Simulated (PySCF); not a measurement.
Gas-phase reaction: 2 CH2F ⇌ CH3CHF2

Energies from PySCF, thermal terms from the rigid-rotor harmonic-oscillator model, ideal gas at 1 bar. † marks an energy on the PBE0/def2-TZVP geometry and frequencies. MP2 freezes the core. Open shells (unrestricted): CH2F (multiplicity 2); the rest are closed-shell singlets. CH2F: computed as isolated molecules; such fragments, hydroxides, amides, oligomers or adducts are transient or little studied in the gas. MP2 isn't extrapolated to the basis-set limit.

LDA/def2-TZVP† gives ΔH°(298 K) = -502 kJ.

### Question
What do r2SCAN/def2-TZVP†, MP2/def2-TZVPP†, PBE0/def2-SVP† give?

### Answer
r2SCAN/def2-TZVP†: -412 kJ; MP2/def2-TZVPP†: -455 kJ; PBE0/def2-SVP†: -442 kJ. For scale, ΔH°(298 K) is -502 kJ at this level, -445 kJ at ωB97M-V/def2-TZVP†, and runs from -513 to -323 kJ over the 20 levels computed.
